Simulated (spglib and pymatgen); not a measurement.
## Cd(InSe$_{2}$)$_{2}$: one structure

A powder of Cd(InSe2)2 is tetragonal.

Simulated powder pattern, Cu Kα, λ = 1.54184 Å (kinematic, ideal powder, no thermal factors, no anomalous dispersion; the 18 strongest lines at most, above 1 %, up to 2θ = 90°):

```tsv
2θ (°)	I/Imax (%)
16.74	11
21.15	4.7
26.13	100
27.39	7.5
33.85	5.8
34.62	9.8
37.51	3.7
41.13	3.5
43.06	25
43.46	48
51.07	29
51.76	14
62.53	7.6
68.96	5.7
69.54	11
79.21	14
80.04	6.7
84.86	6.2
```

Question: What lattice and cell parameters give these lines?

Answer: Centring I, a = b = 5.941 Å, c = 11.680 Å, α = β = γ = 90.00°. Lines: 16.74° (101), 21.15° (110), 26.13° (112), 27.39° (103), 33.85° (202), 34.62° (121)+(211), 37.51° (114), 41.13° (213)+(123), 43.06° (220), 43.46° (204), 51.07° (312)+(132), 51.76° (116), 62.53° (400), 68.96° (332), 69.54° (136)+(316), 79.21° (244)+(424), 80.04° (228), 84.86° (152)+(512). The structure behind the pattern has space group I-4 (No. 82); the lines alone need not fix it.

The structure is the DFT-relaxed one (GGA, GGA+U or r2SCAN) of Materials Project entry mp-22304. (spglib and pymatgen; tolerance 0.01 Å.)
